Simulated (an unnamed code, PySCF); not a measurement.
Pair of molecules: AsH3 (SMILES [AsH3]) (first 4 atoms) with CH3NO (SMILES NC=O); geometry from B3LYP-D3(BJ)/def2-TZVP, rigid monomers moved along the line of their centres of mass till As1···H8 is 3.21 Å.
(charge 0, multiplicity 1):
```xyz
10

As    -0.024    -0.117     0.025
H     -0.032     1.401     0.024
H     -0.137    -0.207    -1.496
H      1.491    -0.201     0.006
N     -0.598    -0.716     3.982
C      0.367     0.199     4.229
O      0.987     0.801     3.378
H     -0.840    -0.931     3.025
H     -1.077    -1.180     4.733
H      0.544     0.352     5.309
```

Monomers are frozen at their geometry in the pair; levels with a basis set take the counterpoise correction.

Frozen-core correlation. Filled d and f shells under p-block atoms count as core.

Run with the unnamed code (Gaussian basis) for Hartree–Fock, density functionals and correlated methods; PySCF for the dispersion terms. Values without a source in brackets are computed.

### Question
Estimate the interaction energy that PBE-D3(BJ)/def2-TZVPPD returns for this input.

### Answer
-13 kJ/mol

The unnamed code is a quantum-chemistry and plane-wave program.
